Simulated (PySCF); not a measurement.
Gas-phase reaction: 3 Ga(OH)3 ⇌ 3 GaOH + O3 + 3 H2O

Computed with PySCF and rigid-rotor harmonic-oscillator thermochemistry at 1 bar. † marks an energy on the PBE0/def2-TZVP geometry and frequencies; other levels use their own. MP2 freezes the core. 6-31G* has spherical d functions here. All species are closed-shell singlets. Ga: all electrons, no relativistic terms. Ga(OH)3, GaOH: computed as isolated molecules; such fragments, hydroxides, amides, oligomers or adducts are transient or little studied in the gas. MP2 isn't extrapolated to the basis-set limit; its ΔH°(298 K) is 1290.1 kJ in def2-SVP and 1293.3 kJ in def2-TZVPP. The harmonic model lacks anharmonicity and excited electronic states, which grow with temperature; levels with a mode under 35 cm⁻¹ are left out. Strong static correlation: O3.

| level | ΔE electronic, kJ | ΔH°(298 K), kJ | ΔS°(298 K), J/K | ΔG°(1000 K), kJ |
|---|---|---|---|---|
| HF/6-31G* | 1323 | 1299 | 604 | 718 |
| HF/def2-TZVP† | 1377 | 1351 | 596 | 776 |
| M06-2X/def2-TZVP† | 1350 | 1324 | 596 | 750 |
| MP2/def2-SVP† | 1317 | 1290 | 596 | 716 |
| PBE0/def2-QZVP† | 1200 | 1173 | 596 | 599 |
| PBE0/def2-SVP† | 1227 | 1200 | 596 | 626 |
| PBE0/def2-TZVP | 1203 | 1176 | 596 | 602 |
| ωB97M-V/def2-TZVP† | 1223 | 1197 | 596 | 622 |
| ωB97X-V/def2-TZVP† | 1265 | 1238 | 596 | 664 |
ΔH° is lowest at PBE0/def2-QZVP† and highest at HF/def2-TZVP†. No reference value is set beside these.
